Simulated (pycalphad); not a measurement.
## Effect of Zn content in Al-Zn

Source of the numbers: pycalphad with the COST 507 light-alloy database (1999); pressure 1 atm. The database dates from 1999; later assessments differ in places, in temperatures and in the compounds included. Phase fractions are per mole of atoms.

```csv
alloy,liquidus (°C),first solid,solidus (°C),phases at 337 °C
Al-23.38Zn (at.%),582,FCC_A1,491,FCC_A1 1.00
Al-46.75Zn (at.%),523,FCC_A1,433,FCC_A1 1.00
Al-70.13Zn (at.%),459,FCC_A1,381,"FCC_A1 0.84, HCP_ZN 0.16"
Al-93.5Zn (at.%),397,HCP_ZN,381,"HCP_ZN 0.87, FCC_A1 0.13"
```

FCC_A1 is fcc; HCP_ZN is hcp (Zn).
